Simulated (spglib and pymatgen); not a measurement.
Tb3Si2Ni in Pnma

Space group Pnma (No. 62); a = 11.3332 Å, b = 4.1406 Å, c = 11.2479 Å, α = 90.00°, β = 90.00°, γ = 90.00°

```json
[
 {"atom": "Tb", "site": "4c", "symmetry": ".m.", "x": "0.3815", "y": "0.2500", "z": "0.4399"},
 {"atom": "Tb", "site": "4c", "symmetry": ".m.", "x": "0.0577", "y": "0.2500", "z": "0.3753"},
 {"atom": "Tb", "site": "4c", "symmetry": ".m.", "x": "0.2138", "y": "0.2500", "z": "0.6974"},
 {"atom": "Si", "site": "4c", "symmetry": ".m.", "x": "0.0260", "y": "0.7500", "z": "0.1855"},
 {"atom": "Si", "site": "4c", "symmetry": ".m.", "x": "0.3033", "y": "0.2500", "z": "0.0051"},
 {"atom": "Ni", "site": "4c", "symmetry": ".m.", "x": "0.1288", "y": "0.2500", "z": "0.1331"}
]
```

Question: Generate every atomic position in the conventional cell.

Answer: 24 atoms, in fractional coordinates:

| atom | x | y | z |
|---|---|---|---|
| Tb | 0.1185 | 0.7500 | 0.9399 |
| Tb | 0.3815 | 0.2500 | 0.4399 |
| Tb | 0.6185 | 0.7500 | 0.5601 |
| Tb | 0.8815 | 0.2500 | 0.0601 |
| Tb | 0.0577 | 0.2500 | 0.3753 |
| Tb | 0.4423 | 0.7500 | 0.8753 |
| Tb | 0.5577 | 0.2500 | 0.1247 |
| Tb | 0.9423 | 0.7500 | 0.6247 |
| Tb | 0.2138 | 0.2500 | 0.6974 |
| Tb | 0.2862 | 0.7500 | 0.1974 |
| Tb | 0.7138 | 0.2500 | 0.8026 |
| Tb | 0.7862 | 0.7500 | 0.3026 |
| Si | 0.0260 | 0.7500 | 0.1855 |
| Si | 0.4740 | 0.2500 | 0.6855 |
| Si | 0.5260 | 0.7500 | 0.3145 |
| Si | 0.9740 | 0.2500 | 0.8145 |
| Si | 0.1967 | 0.7500 | 0.5051 |
| Si | 0.3033 | 0.2500 | 0.0051 |
| Si | 0.6967 | 0.7500 | 0.9949 |
| Si | 0.8033 | 0.2500 | 0.4949 |
| Ni | 0.1288 | 0.2500 | 0.1331 |
| Ni | 0.3712 | 0.7500 | 0.6331 |
| Ni | 0.6288 | 0.2500 | 0.3669 |
| Ni | 0.8712 | 0.7500 | 0.8669 |

The structure is the DFT-relaxed one (GGA, GGA+U or r2SCAN) of Materials Project entry mp-1190904. Analysis: spglib and pymatgen, 0.01 Å.
